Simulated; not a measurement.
Dissociation curve of HBr, singlet.

Computed with: RHF/cc-pVDZ; RMP2 = unnamed code with MP2 on RHF/cc-pVDZ, cores with 3d frozen; UHF/cc-pVDZ; UMP2 = MP2 on UHF/cc-pVDZ, cores with 3d frozen; UCCSD = unnamed code with CCSD on UHF/cc-pVDZ, cores with 3d frozen; UCCSD(T) = CCSD(T) on UHF/cc-pVDZ, cores with 3d frozen; CASSCF(8,5)/cc-pVDZ; MRCISD+Q = FIC MRCISD+Q on CASSCF(8,5)/cc-pVDZ, cores with 3d frozen; NEVPT2 = SC NEVPT2 on CASSCF(8,5)/cc-pVDZ, cores with 3d frozen run with an electronic-structure code; NEVPT4(SD) = FIC NEVPT4(SD) on CASSCF(8,5)/cc-pVDZ, cores with 3d frozen; RKS-PBE = unnamed code with restricted PBE/cc-pVDZ; UKS-PBE = unnamed code with unrestricted PBE/cc-pVDZ; RKS-B3LYP = unnamed code with restricted B3LYP/cc-pVDZ; UKS-B3LYP = unrestricted B3LYP/cc-pVDZ; FCI = full CI/cc-pVDZ, cores with 3d frozen run with an electronic-structure code.

All curves are set to zero at 1.42 Å and compared with full CI in the same basis at 1.42, 1.46, 1.49, 1.57, 1.65, 1.77, 1.94, 2.14, 2.39, 2.53, 2.81, 3.16, 3.50, 3.85, 4.25, 4.95, 5.69 Å.

Order the methods by the spread of their error (largest minus smallest) over these points.

NEVPT4(SD) has the smallest spread and RHF the largest. In order (kJ/mol): NEVPT4(SD) 0.76, MRCISD+Q 1.00, NEVPT2 2.73, UCCSD(T) 13.80, UKS-B3LYP 20.32, UCCSD 22.24, UKS-PBE 31.84, CASSCF(8,5) 36.64, UMP2 69.16, UHF 120.26, RKS-PBE 172.47, RMP2 208.18, RKS-B3LYP 219.98, RHF 460.60.

Errors against full CI at some of the points (kJ/mol):

| method | 1.77 Å | 2.14 Å | 2.81 Å | 3.50 Å | 5.69 Å |
|---|---|---|---|---|---|
| NEVPT4(SD) | -0.2 | -0.2 | -0.5 | -0.7 | -0.8 |
| MRCISD+Q | 0.0 | -0.1 | -0.7 | -0.9 | -1.0 |
| NEVPT2 | -1.8 | -2.6 | -2.4 | -2.3 | -2.7 |
| UCCSD(T) | 0.5 | 4.7 | 12.6 | 1.8 | -0.6 |
| UKS-B3LYP | -4.5 | 5.4 | 13.9 | 14.1 | 15.6 |
| UCCSD | 2.1 | 12.1 | 12.0 | -1.2 | -3.7 |
| UKS-PBE | -9.9 | -5.8 | 13.9 | 16.7 | 21.2 |
| CASSCF(8,5) | -11.0 | -22.1 | -33.5 | -36.1 | -36.6 |
| UMP2 | 9.4 | 62.3 | 13.0 | -4.2 | -6.8 |
| UHF | 18.9 | 6.8 | -70.5 | -90.6 | -93.7 |
| RKS-PBE | -9.9 | -5.8 | 48.4 | 110.0 | 161.8 |
| RMP2 | 9.4 | 31.1 | 95.0 | 128.3 | -79.9 |
| RKS-B3LYP | -4.5 | 5.4 | 71.4 | 144.4 | 215.5 |
| RHF | 18.9 | 58.1 | 178.9 | 303.6 | 460.6 |

The restricted form behind RHF, RMP2, RKS-PBE, RKS-B3LYP keeps the bonding electrons paired and can't separate into open-shell fragments. The T1 diagnostic of CCSD on the restricted reference of RMP2 exceeds 0.045 at 3.16 to 5.69 Å. The unrestricted determinant behind UHF, UMP2, UCCSD, UCCSD(T) is spin-contaminated at 1.94 to 5.69 Å (<S²> up to 1.0, against 0.00 for a pure singlet). The unrestricted determinant behind UKS-PBE, UKS-B3LYP is spin-contaminated at 2.39 to 5.69 Å (<S²> up to 1.0, against 0.00 for a pure singlet).
